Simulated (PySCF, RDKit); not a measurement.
Isomers of C3H4O2. Isolated molecules, 0 K electronic values unless said otherwise. One relaxed conformer stands for each flexible species; it need not be the lowest. Strings in code marks are SMILES.

Quantity: electronic energy of isomers of C3H4O2 relative to `C=CC(=O)O` (C–C–C–O torsion 180°, O–C–O–H torsion 0°), in eV. Force-field values (RDKit) are differences of steric energies, which aren't made for comparing isomers with other bonds.

Level 1: PBE-D3(BJ)/def2-TZVP // B3LYP-D3(BJ)/def2-TZVP (PySCF)
Level 2: M06-2X/6-31G* // B3LYP-D3(BJ)/def2-TZVP (PySCF)
Level 3: PBE/6-31G* // B3LYP-D3(BJ)/def2-TZVP (PySCF)
Level 4: MMFF94, relaxed from the DFT geometry (RDKit)

| species | level 2 | level 3 | level 4 |
|---|---|---|---|
| `C1=COCO1` | 1.21 | 1.25 | 1.73 |
| `O=C=CCO` | 1.12 | 1.06 | -0.075 |
| `O=C/C=C\O` (O–C–C–C torsion 0°, C–C–O–H torsion 0°) | 0.400 | 0.176 | 1.20 |
| `OC1(O)C=C1` (H–O–C–O torsion -53°, O–C–O–H torsion -53°) | 2.52 | 2.71 | 0.133 |
| `O/C=C1\CO1` (H–O–C–C torsion 180°) | 2.48 | 2.40 | 2.04 |

Problem. What does level 1 give for each, and how far do the other levels lie from it on average?

Solution. 
- `C1=COCO1`: 1.44
- `O=C=CCO`: 0.96
- `O=C/C=C\O` (O–C–C–C torsion 0°, C–C–O–H torsion 0°): 0.237
- `OC1(O)C=C1` (H–O–C–O torsion -53°, O–C–O–H torsion -53°): 2.51
- `O/C=C1\CO1` (H–O–C–C torsion 180°): 2.38
Mean absolute difference from level 1, which has limits of its own, over these rows (drawn at random from the members that have all these levels): level 2 0.132 eV, level 3 0.115 eV, level 4 1.00 eV.
